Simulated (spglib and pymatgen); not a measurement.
# Ti3Cu3O: a form to analyse

Ti$_{3}$Cu$_{3}$O: cubic, a = 11.1747 Å, b = 11.1747 Å, c = 11.1747 Å, α = 90.00°, β = 90.00°, γ = 90.00°.

### Question
Give the spacings of the planes (3 -1 -2) and (-1 2 1) and the angle between them.

### Answer
d(3 -1 -2) = 2.987 Å, d(-1 2 1) = 4.562 Å, angle between normals 139.8°; both lie in the zone [3 -1 5].

### Question
Compute d for (0 -1 1) and (133) and their interplanar angle.

### Answer
d(0 -1 1) = 7.902 Å, d(133) = 2.564 Å, angle between normals 90.0°; both lie in the zone [-6 1 1].

### Question
Give the spacings of the planes (213) and (230) and the angle between them.

### Answer
d(213) = 2.987 Å, d(230) = 3.099 Å, angle between normals 58.7°; both lie in the zone [-9 6 4].

Coordinates from mp-21457 of the Materials Project (computed, not measured). Worked out with spglib and pymatgen to 0.01 Å.
